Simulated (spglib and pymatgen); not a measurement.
Mn₃V₃(AgO₆)₂: a form to analyse

Space group C2/c (No. 15); a = 12.066 Å, b = 13.427 Å, c = 6.932 Å, α = γ = 90.00°, β = 111.60°

```tsv
atom	site	symmetry	x	y	z
Mn	4e	2	0.0000	0.2699	0.2500
Mn	8f	1	0.2084	0.1611	0.1174
V	4e	2	0.0000	0.7069	0.2500
V	8f	1	0.2276	0.1115	0.6186
Ag	4b	-1	0.0000	0.5000	0.0000
Ag	4e	2	0.0000	0.0070	0.7500
O	8f	1	0.1574	0.0053	0.0984
O	8f	1	0.1615	0.1737	0.3782
O	8f	1	0.2859	0.3188	0.1742
O	8f	1	0.1217	0.4005	0.3264
O	8f	1	0.4606	0.2781	0.0175
O	8f	1	0.3851	0.1265	0.2418
```

Problem. Compute the powder pattern for neutron radiation (λ = 1.5401 Å).

Solution. Simulated powder pattern, neutron, λ = 1.5401 Å (kinematic, ideal powder, no thermal factors, coherent scattering alone; the 30 strongest lines at most, above 1 %, up to 2θ = 90°):

```json
[
 {"2θ (°)": "31.50", "I/Imax (%)": "19", "hkl": "(-2 4 1)"},
 {"2θ (°)": "32.58", "I/Imax (%)": "22", "hkl": "(-4 2 1)"},
 {"2θ (°)": "33.73", "I/Imax (%)": "23", "hkl": "(-4 0 2)"},
 {"2θ (°)": "34.30", "I/Imax (%)": "59", "hkl": "(150)"},
 {"2θ (°)": "35.49", "I/Imax (%)": "31", "hkl": "(-3 3 2)"},
 {"2θ (°)": "36.36", "I/Imax (%)": "27", "hkl": "(-4 2 2)"},
 {"2θ (°)": "36.89", "I/Imax (%)": "26", "hkl": "(202)"},
 {"2θ (°)": "37.53", "I/Imax (%)": "100", "hkl": "(132)"},
 {"2θ (°)": "37.71", "I/Imax (%)": "45", "hkl": "(-2 4 2)+(331)"},
 {"2θ (°)": "37.84", "I/Imax (%)": "34", "hkl": "(-5 1 1)"},
 {"2θ (°)": "38.69", "I/Imax (%)": "39", "hkl": "(042)"},
 {"2θ (°)": "39.33", "I/Imax (%)": "46", "hkl": "(222)"},
 {"2θ (°)": "40.14", "I/Imax (%)": "50", "hkl": "(-5 1 2)"},
 {"2θ (°)": "40.21", "I/Imax (%)": "28", "hkl": "(-4 4 1)"},
 {"2θ (°)": "40.51", "I/Imax (%)": "22", "hkl": "(-3 1 3)"},
 {"2θ (°)": "41.35", "I/Imax (%)": "21", "hkl": "(350)"},
 {"2θ (°)": "41.93", "I/Imax (%)": "26", "hkl": "(440)"},
 {"2θ (°)": "42.60", "I/Imax (%)": "26", "hkl": "(-1 5 2)"},
 {"2θ (°)": "43.42", "I/Imax (%)": "20", "hkl": "(-4 4 2)"},
 {"2θ (°)": "43.78", "I/Imax (%)": "33", "hkl": "(312)"},
 {"2θ (°)": "52.98", "I/Imax (%)": "19", "hkl": "(-2 0 4)"},
 {"2θ (°)": "64.92", "I/Imax (%)": "17", "hkl": "(660)"},
 {"2θ (°)": "66.32", "I/Imax (%)": "19", "hkl": "(462)+(602)"},
 {"2θ (°)": "68.43", "I/Imax (%)": "25", "hkl": "(-1 9 2)"},
 {"2θ (°)": "70.70", "I/Imax (%)": "19", "hkl": "(-1 1 5)"},
 {"2θ (°)": "76.08", "I/Imax (%)": "20", "hkl": "(-7 1 5)"},
 {"2θ (°)": "76.22", "I/Imax (%)": "19", "hkl": "(-5 9 2)"},
 {"2θ (°)": "77.45", "I/Imax (%)": "20", "hkl": "(482)"},
 {"2θ (°)": "78.71", "I/Imax (%)": "17", "hkl": "(732)"},
 {"2θ (°)": "79.89", "I/Imax (%)": "18", "hkl": "(-9 5 2)"}
]
```

Coordinates from mp-1194640 of the Materials Project (computed, not measured). By spglib and pymatgen, symprec 0.01 Å.
